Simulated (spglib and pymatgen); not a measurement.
**CrMoO₄: one structure**

The cell below is in an arbitrary setting: basis, origin, orientation and order of atoms are not standard.

```
CrMoO4
1.0
    6.44546     0.00000     2.91245
    3.22273    -3.33246     0.00000
    0.00000     6.66491     0.00000
Cr Mo O
1 1 4
Cartesian
  3.83705   3.11684   1.58350
  0.61432   3.11684   0.12727
  2.52121   3.11684   0.12727
  3.83705   5.08159   1.58350
  3.83705   1.15210   1.58350
  1.93016  -0.21561   0.12727
```

Problem. What is the symmetry of this crystal? Give space group, standard cell and sites.

Solution. Orthorhombic, point group mmm, Pearson symbol oS12; the primitive cell holds 6 atoms. Sites, in one of the equivalent choices of origin:

Space group Cmmm (No. 65); a = 6.445 Å, b = 6.665 Å, c = 2.912 Å, α = β = γ = 90.00°

```csv
atom,site,symmetry,x,y,z
Cr,2a,mmm,0.0000,0.0000,0.0000
Mo,2c,mmm,0.0000,0.5000,0.5000
O,4h,2mm,0.2958,0.5000,0.5000
O,4i,m2m,0.0000,0.2948,0.0000
```

The structure is the DFT-relaxed one (GGA, GGA+U or r2SCAN) of Materials Project entry mp-1213733. By spglib and pymatgen, symprec 0.01 Å.
